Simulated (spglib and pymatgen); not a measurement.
Simulated powder pattern, Cu Kα, λ = 1.54184 Å (kinematic, ideal powder, no thermal factors, no anomalous dispersion; the 14 strongest lines at most, above 1 %, up to 2θ = 90°):

```tsv
2θ (°)	I/Imax (%)
25.44	5.4
26.47	13
30.36	100
42.82	37
44.12	36
51.62	5.0
52.26	6.4
54.50	19
63.16	12
70.73	16
72.62	16
77.51	5.5
80.25	12
81.16	6.2
```

Pick the candidate that matches the pattern.
A) NaErSe2, R-3m, hexagonal axes (No. 166), a = b = 4.0816 Å, c = 20.7617 Å, α = β = 90.00°, γ = 120.00°
B) ErSeI, Pmmn, origin choice 1 (No. 59), a = 4.1808 Å, b = 5.5757 Å, c = 9.5780 Å, α = β = γ = 90.00°
C) LaErSe2, R-3m, hexagonal axes (No. 166), a = b = 4.1053 Å, c = 21.0053 Å, α = β = 90.00°, γ = 120.00°
D) LaSeCl, Pnma (No. 62), a = 7.6430 Å, b = 4.3631 Å, c = 9.1431 Å, α = β = γ = 90.00°

C, LaErSe2, R-3m, hexagonal axes (No. 166), a = b = 4.1053 Å, c = 21.0053 Å, α = β = 90.00°, γ = 120.00°

Other candidates: ErSeI, DFT-relaxed, Materials Project mp-28458; LaSeCl, DFT-relaxed, Materials Project mp-1102246; NaErSe2, DFT-relaxed, Materials Project mp-8584.

Structure: Materials Project mp-1222885, relaxed with DFT. Worked out with spglib and pymatgen to 0.01 Å.
